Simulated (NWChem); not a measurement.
System: C$_{2}$H$_{8}$AlO cation, singlet

Here is an NWChem input.

```
start job
memory heap 200 mb stack 900 mb global 1100 mb
charge 1
geometry units angstroms noautosym nocenter noautoz
  Al     0.000000     0.000000     0.183968
  C      1.856472     0.000498     0.724995
  H      1.931356     0.001516     1.818473
  H      2.393023     0.885807     0.360953
  H      2.392782    -0.885683     0.362645
  C     -1.856472    -0.000498     0.724995
  H     -2.393023    -0.885807     0.360953
  H     -2.392782     0.885683     0.362645
  H     -1.931356    -0.001516     1.818473
  O      0.000000     0.000000    -1.756648
  H      0.797253     0.000591    -2.320489
  H     -0.797253    -0.000591    -2.320489
end
basis spherical
  Al library pcsseg-1
  C library pcsseg-1
  H library pcsseg-1
  O library pcsseg-1
end
dft
  xc bhlyp
  iterations 150
end
property
  shielding 6 1 2 3 4 10 11
  efieldgrad
end
task dft property
```

Low-valent species are run as closed-shell singlets; no triplet was tried in these runs. Coordinates come from a B3LYP/6-31G* (spherical d) optimisation.

GIAO values for the isolated, static molecule; σ is the absolute isotropic shielding, δ = σ(reference) − σ with the isolated reference molecule computed at the same levels (13C: tetramethylsilane, 1H: tetramethylsilane, 17O: water).

Atoms are numbered as in the input.

**Question.** Predict the main results of this run. (BHandHLYP/pcSseg-1, GIAO.) Quantities: σ Al1 (ppm); δ C2 (ppm); δ H3 (rotor mean) (ppm); δ O10 (ppm); δ H11 (ppm).

**Answer.** 
- σ Al1 (ppm): 321.2
- δ C2 (ppm): -10.8
- δ H3 (rotor mean) (ppm): 0.64
- δ O10 (ppm): 44.8
- δ H11 (ppm): 5.55
